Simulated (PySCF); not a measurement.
Gas-phase reaction: 2 InF + 3 H₂ = 2 InH₃ + 2 F

Method: PySCF energies plus ideal-gas RRHO corrections (1 bar). † marks an energy on the PBE0/def2-TZVP geometry and frequencies. MP2 and CCSD(T) freeze the core. Open shells (unrestricted): F (multiplicity 2, electronic degeneracy 6); the rest are closed-shell singlets. Spin-orbit splitting is ignored; it lowers the true energy and changes the entropy of F. B3LYP is the form with VWN-RPA correlation. In: scalar-relativistic def2 core potential, no spin-orbit coupling. InH₃: computed as isolated molecules; such fragments, hydroxides, amides, oligomers or adducts are transient or little studied in the gas. MP2 isn't extrapolated to the basis-set limit; its ΔH°(298 K) is 929.0 kJ in def2-SVP and 1031.4 kJ in def2-TZVPP. CCSD(T) isn't extrapolated to the basis-set limit; its ΔH°(298 K) is 881.5 kJ in def2-SVP and 940.7 kJ in def2-TZVPP. The harmonic model lacks anharmonicity and excited electronic states, which grow with temperature; levels with a mode under 35 cm⁻¹ are left out.

| level | ΔE electronic, kJ | ΔH°(298 K), kJ | ΔS°(298 K), J/K | ΔG°(2000 K), kJ |
|---|---|---|---|---|
| B3LYP/def2-TZVP† | 1013 | 1005 | -85 | 1169 |
| CCSD(T)/def2-SVP† | 890 | 881 | -85 | 1046 |
| MP2/def2-SVP† | 937 | 929 | -85 | 1094 |
| PBE/def2-TZVP† | 1038 | 1029 | -85 | 1194 |
| PBE0/def2-QZVP† | 951 | 943 | -85 | 1108 |
| PBE0/def2-SVP† | 909 | 901 | -85 | 1066 |
| LDA/def2-TZVP† | 1074 | 1066 | -85 | 1230 |
| ωB97M-V/def2-TZVP† | 953 | 945 | -85 | 1110 |
ΔH° is lowest at CCSD(T)/def2-SVP† and highest at LDA/def2-TZVP†. No reference value is set beside these.
